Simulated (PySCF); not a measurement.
Gas-phase reaction: 2 WO₂(OH)₂ + O₂ ⇌ 2 WO₃ + 4 OH

Method: PySCF energies (xtb for GFN2) plus ideal-gas RRHO corrections (1 bar). † marks an energy on the PBE0/def2-TZVP geometry and frequencies; other levels use their own. MP2 and CCSD(T) freeze the core. Open shells (unrestricted): O₂ (multiplicity 3), OH (multiplicity 2); the rest are closed-shell singlets. GFN2 has no spin-polarisation term. Spin-orbit splitting is ignored; it lowers the true energy and changes the entropy of OH. B3LYP is the form with VWN-RPA correlation. W: scalar-relativistic def2 core potential, no spin-orbit coupling. MP2 isn't extrapolated to the basis-set limit. CCSD(T) isn't extrapolated to the basis-set limit. Warning, large T1 diagnostic: WO₂(OH)₂, WO₃ (CCSD(T)/def2-SVP†). Warning, point group unlike the PBE0 one: WO₂(OH)₂ (GFN2-xTB).

| level | ΔH°(298 K), kJ |
|---|---|
| B3LYP/def2-TZVP† | ___ |
| BLYP/def2-TZVP† | ___ |
| CCSD(T)/def2-SVP† | ___ |
| GFN2-xTB | 1534 |
| HF/def2-TZVP† | 1072 |
| MP2/def2-SVP† | 1279 |
| MP2/def2-TZVPP† | 1314 |
| PBE/def2-SVP | 1391 |
| PBE/def2-TZVP† | 1339 |
| PBE0/def2-TZVP | ___ |
| LDA/def2-TZVP† | 1597 |

### Question
Fill in the missing entries.

### Answer

- B3LYP/def2-TZVP†, ΔH°(298 K), kJ: 1290
- BLYP/def2-TZVP†, ΔH°(298 K), kJ: 1273
- CCSD(T)/def2-SVP†, ΔH°(298 K), kJ: 1261
- PBE0/def2-TZVP, ΔH°(298 K), kJ: 1324
